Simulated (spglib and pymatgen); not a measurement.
# BaLa2FeS5: one structure

A powder of BaLa₂FeS₅ is tetragonal.

Simulated powder pattern, Fe Kα, λ = 1.93735 Å (kinematic, ideal powder, no thermal factors, no anomalous dispersion; the 18 strongest lines at most, above 1 %, up to 2θ = 90°):

```csv
2θ (°),I/Imax (%)
25.79,18
32.48,37
32.65,78
33.33,32
39.99,26
40.42,100
44.96,45
53.01,20
53.35,32
57.10,14
59.13,18
60.58,17
64.36,13
65.46,15
65.76,16
75.47,14
86.58,15
87.14,14
```

**Question.** Assign Miller indices and find the cell.

**Answer.** Centring I, a = b = 8.0121 Å, c = 13.5121 Å, α = β = γ = 90.00°. Lines: 25.79° (112), 32.48° (211), 32.65° (202), 33.33° (004), 39.99° (220), 40.42° (213), 44.96° (310), 53.01° (224), 53.35° (215), 57.10° (314), 59.13° (206), 60.58° (402), 64.36° (332), 65.46° (420), 65.76° (413), 75.47° (424), 86.58° (523), 87.14° (318). The structure behind the pattern has space group I4/mcm (No. 140); the lines alone need not fix it.

Structure: Materials Project mp-16531, relaxed with DFT. By spglib and pymatgen, symprec 0.01 Å.
